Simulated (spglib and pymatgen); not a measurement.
KZn$_{2}$CdB$_{2}$O$_{6}$F in P-31c

Space group P-31c (No. 163); a = b = 5.093 Å, c = 15.413 Å, α = β = 90.00°, γ = 120.00°

| atom | site | symmetry | x | y | z |
|---|---|---|---|---|---|
| K | 2a | 3.2 | 0.0000 | 0.0000 | 0.2500 |
| Zn | 4f | 3.. | 0.3333 | 0.6667 | 0.1163 |
| Cd | 2b | -3.. | 0.0000 | 0.0000 | 0.0000 |
| B | 4f | 3.. | 0.6667 | 0.3333 | 0.0951 |
| O | 12i | 1 | 0.3869 | 0.3186 | 0.0955 |
| F | 2c | 3.2 | 0.3333 | 0.6667 | 0.2500 |

Task: Generate every atomic position in the conventional cell.

Result: 26 atoms, in fractional coordinates:

```csv
atom,x,y,z
K,0.0000,0.0000,0.2500
K,0.0000,0.0000,0.7500
Zn,0.3333,0.6667,0.1163
Zn,0.3333,0.6667,0.3837
Zn,0.6667,0.3333,0.6163
Zn,0.6667,0.3333,0.8837
Cd,0.0000,0.0000,0.0000
Cd,0.0000,0.0000,0.5000
B,0.3333,0.6667,0.5951
B,0.3333,0.6667,0.9049
B,0.6667,0.3333,0.0951
B,0.6667,0.3333,0.4049
O,0.0683,0.3869,0.9045
O,0.0683,0.6814,0.5955
O,0.3186,0.3869,0.5955
O,0.3186,0.9317,0.9045
O,0.3869,0.0683,0.4045
O,0.3869,0.3186,0.0955
O,0.6131,0.6814,0.9045
O,0.6131,0.9317,0.5955
O,0.6814,0.0683,0.0955
O,0.6814,0.6131,0.4045
O,0.9317,0.3186,0.4045
O,0.9317,0.6131,0.0955
F,0.3333,0.6667,0.2500
F,0.6667,0.3333,0.7500
```

The structure is the DFT-relaxed one (GGA, GGA+U or r2SCAN) of Materials Project entry mp-1192840. (spglib and pymatgen; tolerance 0.01 Å.)
